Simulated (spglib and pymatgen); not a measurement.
**Y10Cd3Ni: one structure**

Space group P6₃/mmc (No. 194); a = b = 9.6434 Å, c = 9.7674 Å, α = β = 90.00°, γ = 120.00°

```json
[
 {"atom": "Y", "site": "2a", "symmetry": "-3m.", "x": "0.0000", "y": "0.0000", "z": "0.0000"},
 {"atom": "Y", "site": "6h", "symmetry": "mm2", "x": "0.5435", "y": "0.0871", "z": "0.2500"},
 {"atom": "Y", "site": "12k", "symmetry": ".m.", "x": "0.2101", "y": "0.4202", "z": "0.0635"},
 {"atom": "Cd", "site": "6h", "symmetry": "mm2", "x": "0.2324", "y": "0.1162", "z": "0.2500"},
 {"atom": "Ni", "site": "2c", "symmetry": "-6m2", "x": "0.3333", "y": "0.6667", "z": "0.2500"}
]
```

Compute the powder pattern for Cu Kα radiation (λ = 1.54184 Å).

Simulated powder pattern, Cu Kα, λ = 1.54184 Å (kinematic, ideal powder, no thermal factors, no anomalous dispersion; the 30 strongest lines at most, above 1 %, up to 2θ = 90°):

```tsv
2θ (°)	d (Å)	I/Imax (%)	hkl
10.59	8.351	7.4	(1 0 -1 0)
18.16	4.884	6.2	(0002)
23.17	3.840	6.7	(2 0 -2 1)
28.12	3.174	5.5	(2 0 -2 2)
28.27	3.157	9.2	(2 1 -3 0)
29.45	3.033	26	(1 0 -1 3)
32.15	2.784	16	(3 0 -3 0)
33.47	2.677	86	(3 0 -3 1)
33.81	2.651	100	(2 1 -3 2)
34.95	2.568	49	(2 0 -2 3)
36.81	2.442	13	(0004)
37.30	2.411	12	(2 2 -4 0)
40.00	2.254	4.0	(3 1 -4 1)
47.35	1.920	5.8	(4 0 -4 2)
48.22	1.887	9.9	(3 1 -4 3)
50.98	1.792	4.0	(4 1 -5 1)
55.66	1.651	20	(3 2 -5 3)
56.53	1.628	6.3	(0006)
57.33	1.607	26	(3 3 -6 0)
57.65	1.599	31	(3 0 -3 5)
58.39	1.580	19	(5 0 -5 2)
66.54	1.405	6.3	(3 0 -3 6)
68.04	1.378	8.7	(6 0 -6 1)
68.93	1.362	12	(5 1 -6 3)
70.09	1.343	10	(3 3 -6 4)
84.76	1.144	9.4	(3 3 -6 6)
85.22	1.139	4.8	(2 1 -3 8)
85.70	1.134	8.3	(6 0 -6 5)
86.33	1.127	10	(6 2 -8 2)
86.97	1.120	11	(5 3 -8 3)+(7 0 -7 3)
```

Structure: Materials Project mp-1192560, relaxed with DFT. Analysis: spglib and pymatgen, 0.01 Å.
